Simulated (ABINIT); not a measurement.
Input and output of a self-consistent single point for CsH (Pm-3m, 2 atoms in the cell) (ABINIT).

Method of the run: PBEsol, PAW (JTH v2.0 PBE PAW, files made for PBE) (plane waves; ABINIT).

```
CELL_PARAMETERS angstrom
      3.81459     0.00000     0.00000
      0.00000     3.81459     0.00000
      0.00000     0.00000     3.81459
ATOMIC_POSITIONS crystal
  Cs 0.00000 0.00000 0.00000
  H  0.50000 0.50000 0.50000
```

Reference input (self-consistent single point, DFT, LDA (PW92), plane waves, PAW (JTH v2.0 LDA PAW)): pseudos = [Cs.LDA_PW-JTH.xml, H.LDA_PW-JTH.xml]; ecut = 816 eV; pawecutdg = 1633 eV; pawxcdev = 0; occopt = 1; ngkpt = 7 7 7; nshiftk = 1; shiftk = 0 0 0; potentials = JTH v2.0 LDA PAW; nband = 8; kptopt = 1; nstep = 80. This run's input differs from it in these lines:

```diff
@@ -1,4 +1,4 @@
-# CsH, JTH v2.0 LDA PAW
+# CsH, JTH v2.0 PBE PAW
 pp_dirpath "./"
-pseudos "Cs.LDA_PW-JTH.xml, H.LDA_PW-JTH.xml"
+pseudos "Cs.GGA_PBE-JTH.xml, H.GGA_PBE-JTH.xml"
 acell 3*1.0 Angstrom
@@ -19,2 +19,3 @@
 pawxcdev 0
+ixc -116133
 occopt 1
```

Its files differ too (potentials: JTH v2.0 LDA PAW → JTH v2.0 PBE PAW).

The program printed (abridged):

```
--- !BeginCycle
solver: {iscf: 17, nstep: 80, nline: 4, wfoptalg: 10, }
tolerances: {tolvrs: 1.00E-12, }
...

     iter   Etot(hartree)      deltaE(h)  residm     nres2
 ETOT  1  -21.049467961623    -2.105E+01 2.801E-02 6.649E+00
 ETOT  2  -21.046124789605     3.343E-03 2.918E-03 3.804E-01
 ETOT  3  -21.045489438839     6.354E-04 2.258E-03 1.300E-01
 ETOT  4  -21.045540253624    -5.081E-05 2.483E-04 5.848E-03
 ETOT  5  -21.045559904713    -1.965E-05 1.924E-05 1.601E-04
   [... 3 lines left out ...]
 ETOT  9  -21.045561092236    -8.086E-12 1.987E-08 5.543E-09
 ETOT 10  -21.045561092227     8.743E-12 1.905E-09 4.773E-10
 ETOT 11  -21.045561092226     9.166E-13 1.093E-09 8.280E-12
 ETOT 12  -21.045561092227    -5.365E-13 1.041E-10 8.843E-14
 At SCF step   12       nres2   =  8.84E-14 < tolvrs=  1.00E-12 =>converged.

 Cartesian components of stress tensor (hartree/bohr^3)
  sigma(1 1)=  2.71268121E-05  sigma(3 2)=  0.00000000E+00
  sigma(2 2)=  2.71268121E-05  sigma(3 1)=  0.00000000E+00
  sigma(3 3)=  2.71268121E-05  sigma(2 1)=  0.00000000E+00

 ----iterations are completed or convergence reached----

 reduced coordinates (array xred) for    2 atoms
       0.000000000000      0.000000000000      0.000000000000
       0.500000000000      0.500000000000      0.500000000000
 cartesian forces (eV/Angstrom) at end:
    1     -0.00000000000000    -0.00000000000000    -0.00000000000000
    2     -0.00000000000000    -0.00000000000000    -0.00000000000000
 frms,max,avg= 0.0000000E+00 0.0000000E+00   0.000E+00  0.000E+00  0.000E+00 e/A
   [... lines left out ...]
 Fermi (or HOMO) energy (hartree) =   0.01053   Average Vxc (hartree)=  -0.30474
   [... lines left out ...]
local_psp           : -9.25247174590953E+00
total_energy        : -2.10455610637311E+01
total_energy_eV     : -5.72678840654257E+02
...

-Cartesian components of stress tensor (GPa)         [Pressure= -7.9810E-01 GPa]
- sigma(1 1)=  7.98098233E-01  sigma(3 2)=  0.00000000E+00
- sigma(2 2)=  7.98098233E-01  sigma(3 1)=  0.00000000E+00
- sigma(3 3)=  7.98098233E-01  sigma(2 1)=  0.00000000E+00

 Calculation completed.
```

The run converged in 12 iterations. Against the reference run the pressure goes from -1.82 to -0.80 GPa and the gap on the mesh goes from 2.731 to 2.870 eV.

The starting cell comes from a database of computed structures (which also holds hypothetical and non-ambient phases and stackings), without a prior relaxation at this level. Its lattice was rescaled by a random factor within 2.5 % of one. The potentials were made for another functional than the one used.
